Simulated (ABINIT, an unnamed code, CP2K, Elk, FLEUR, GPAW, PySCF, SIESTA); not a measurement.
**Code comparison for Ca₂Ge (Fm-3m, 3 atoms in the cell)**

Self-consistent single point.

```
CELL_PARAMETERS angstrom
      0.00000     3.66486     3.66486
      3.66486     0.00000     3.66486
      3.66486     3.66486     0.00000
ATOMIC_POSITIONS crystal
  Ca 0.75000 0.75000 0.75000
  Ca 0.25000 0.25000 0.25000
  Ge 0.00000 0.00000 0.00000
```

Shared settings, as the unnamed code writes them: kpoints.mp_grid.grid = 4 4 4; scf.occupations.method = fixed. Potentials and cutoffs stand in the table.

```csv
code,model,pressure (GPa),gap on the mesh (eV),cutoff
FLEUR,"LDA (Perdew-Zunger), all-electron FLAPW (FLEUR), scalar-relativistic valence",–,0.616,Kmax 3.8 1/bohr
unnamed code,"LDA (PW92), default PAW files made with PBE",-4.22,0.606,default
ABINIT,"LDA (PW92), norm-conserving pseudopotentials (PseudoDojo nc-sr-04 LDA standard)",-4.25,0.606,78 Ry
GPAW,"LDA (Perdew-Wang 92), GPAW PAW datasets LDA (gpaw-data 1.0.1)",-4.07,0.606,550 eV
SIESTA,"LDA PW92, numerical atomic orbitals DZP, PseudoDojo LDA standard norm-conserving potentials (rewritten from UPF to PSML)",0.95,0.279,grid 300 Ry
PySCF,"LDA, Gaussian basis gth-dzvp-molopt-sr, GTH pseudopotentials gth-pade, FFT density fitting with multigrid",–,0.598,grid 110 Ha
Elk,"LDA (PW92), all-electron FP-LAPW, Elk's shipped species files, APW+lo basis with extra local orbitals",–,0.606,rgkmax 8
CP2K,"LDA (Pade form), GPW, DZVP-MOLOPT-SR-GTH basis, GTH-PADE potentials (GTH_POTENTIALS)",-3.43,0.596,grid 500 Ry
```

A dash marks a value that a program does not give, or that is left out as unsure.

Gaps are read on the mesh.

The spread over the programs that give each value: pressure within 5.20 GPa; gap on the mesh within 0.337 eV.

SIESTA, PySCF and CP2K use small atom-centred bases, whose incompleteness enters pressures, forces and empty levels differently from a plane-wave cutoff. FLEUR and Elk treat all electrons, but the usual bases taken here (sphere radii, linearisation, local orbitals, empty states) were not tested for convergence, so the values are no reference for the others. The unnamed code's pressure is given at a fixed set of plane waves, as the other plane-wave codes print theirs. In the pressure, SIESTA (by 5.17) lies more than 1 GPa from the median of the plane-wave programs. In the gap, SIESTA (by 0.326) lies more than 0.12 eV from the median of the plane-wave programs.

The starting cell comes from a database of computed structures (which also holds hypothetical and non-ambient phases and stackings), without a prior relaxation at this level. Its lattice was rescaled by a random factor within 2.5 % of one.

Keys are those of the unnamed code.
